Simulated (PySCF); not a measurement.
All values below come from TPSSh-D3(BJ)/def2-TZVP // BP86-D3(BJ)/def2-SVP (PySCF). All species are isolated molecules in the gas phase. One relaxed conformer stands for a flexible species; it need not be the lowest. 

Reference species: [Cd(F)(OCH3)] (neutral, multiplicity 1).

```yaml
charge on the central atom (Mulliken): 0.93 e
coordination_number: 2
```

Changed species: [Cd(F)(NH2)] (Y = NH2; the reference has Y = OCH3).

Question: What does the change do to the charge on the central atom (Mulliken) and coordination number?

Answer: the charge on the central atom (Mulliken) falls by 0.08 e, to 0.85 e; the coordination number is nearly the same.
